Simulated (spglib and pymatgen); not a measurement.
A powder of Nd(CoB)4 is tetragonal.

Simulated powder pattern, Cu Kα, λ = 1.54184 Å (kinematic, ideal powder, no thermal factors, no anomalous dispersion; the 18 strongest lines at most, above 1 %, up to 2θ = 90°):

```json
[
 {"2θ (°)": "25.36", "I/Imax (%)": "18"},
 {"2θ (°)": "26.85", "I/Imax (%)": "44"},
 {"2θ (°)": "29.76", "I/Imax (%)": "8.3"},
 {"2θ (°)": "36.18", "I/Imax (%)": "14"},
 {"2θ (°)": "37.27", "I/Imax (%)": "100"},
 {"2θ (°)": "40.62", "I/Imax (%)": "71"},
 {"2θ (°)": "43.65", "I/Imax (%)": "14"},
 {"2θ (°)": "45.62", "I/Imax (%)": "8.4"},
 {"2θ (°)": "50.12", "I/Imax (%)": "15"},
 {"2θ (°)": "52.91", "I/Imax (%)": "24"},
 {"2θ (°)": "58.80", "I/Imax (%)": "9.2"},
 {"2θ (°)": "59.56", "I/Imax (%)": "12"},
 {"2θ (°)": "63.36", "I/Imax (%)": "8.6"},
 {"2θ (°)": "64.89", "I/Imax (%)": "13"},
 {"2θ (°)": "68.07", "I/Imax (%)": "9.7"},
 {"2θ (°)": "71.71", "I/Imax (%)": "19"},
 {"2θ (°)": "76.77", "I/Imax (%)": "7.8"},
 {"2θ (°)": "77.44", "I/Imax (%)": "8.0"}
]
```

Problem. Assign Miller indices and find the cell.

Solution. Centring P, a = b = 7.0230 Å, c = 3.7691 Å, α = β = γ = 90.00°. Lines: 25.36° (200), 26.85° (101), 29.76° (111), 36.18° (220), 37.27° (211)+(121), 40.62° (130)+(310), 43.65° (221), 45.62° (301), 50.12° (102), 52.91° (231)+(321), 58.80° (420)+(240), 59.56° (411)+(141), 63.36° (302), 64.89° (132)+(312), 68.07° (150)+(510), 71.71° (341)+(501), 76.77° (440), 77.44° (521). The structure behind the pattern has space group P4₂/n, origin choice 1 (No. 86); the lines alone need not fix it.

Coordinates from mp-581471 of the Materials Project (computed, not measured). (spglib and pymatgen; tolerance 0.01 Å.)
